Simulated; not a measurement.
## Do energy and pressure agree? Two volumes of SrO (I4mm, 2 atoms in the cell)

```xyz
2
Lattice="0.0000 2.5671 2.5671 2.5671 0.0000 2.5671 2.5671 2.5671 0.0000" Properties=species:S:1:pos:R:3 pbc="T T T"
Sr     0.0000     0.0000     0.0500
O      2.5671     2.5671     2.5671
```

Method: PBEsol, default PAW files made with PBE (plane waves).

Settings: basis.ecutwfc = 74.2 Ry; kpoints.mp_grid.grid = 8 8 8; hamiltonian.xc = pbesol; hamiltonian.pseudopotentials = {kind: paw} (the program's default PAW files); scf.occupations.method = fermi_dirac; scf.occupations.width = 0.0037 Ry. This cutoff ends a ladder whose last two steps agree within 1 meV/atom.

The second cell is the first with its lattice scaled by 0.98, at the same fractional positions.

The starting cell has typed, rounded lattice constants, without a prior relaxation at this level. Its lattice was rescaled by up to half a per cent. One atom was moved a little off its site on purpose. The program's pressure includes its estimate of the finite-basis (Pulay) stress.

| cell | volume (Å³/atom) | pressure (GPa) | F less the first cell's (meV/atom) |
|---|---|---|---|
| first | 16.9172 | -0.58 | 0.00 |
| second | 15.9223 | 5.76 | ? |

**Question.** Estimate the energy of the second cell from the pressures, and the bulk modulus between the two volumes.

**Answer.** With P = −dF/dV, the trapezoid gives ΔF ≈ −(P₁ + P₂)/2 · ΔV = −(2.590 GPa) · (-0.9949 Å³) = 16.08 meV/atom (1 eV/Å³ = 160.22 GPa). The modulus at fixed fractional positions is B = −ΔP/Δln V = 105 GPa, a mean over the interval. P(V) is curved, so the trapezoid lies high by about |ΔV|³·B·(1 + B′)/(12·V̄²) = 0.99 meV/atom for an assumed B′ = 4, which leaves 15.09 meV/atom. The runs gave 15.01 meV/atom, a miss of 0.08 meV/atom. Cases were kept where this miss is small, so the page shows the method and is no test of it.

Left out of this page: 15 runs of the series outside the window shown, repeating another row's setting, or not comparable.

Keys are those of the program.
